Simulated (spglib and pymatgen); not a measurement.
TlGeBr3: orthorhombic, a = 9.5026 Å, b = 4.1812 Å, c = 15.5490 Å, α = 90.00°, β = 90.00°, γ = 90.00°.

### Question
Compute d for (311) and (011) and their interplanar angle.

### Answer
d(311) = 2.492 Å, d(011) = 4.038 Å, angle between normals 51.9°; both lie in the zone [0 -1 1].

### Question
Compute d for (223) and (3 -1 0) and their interplanar angle.

### Answer
d(223) = 1.795 Å, d(3 -1 0) = 2.525 Å, angle between normals 102.6°; both lie in the zone [3 9 -8].

### Question
Compute d for (1 2 -2) and (112) and their interplanar angle.

### Answer
d(1 2 -2) = 1.975 Å, d(112) = 3.434 Å, angle between normals 42.4°; both lie in the zone [6 -4 -1].

Structure: Materials Project mp-998746, relaxed with DFT. Analysis: spglib and pymatgen, 0.01 Å.
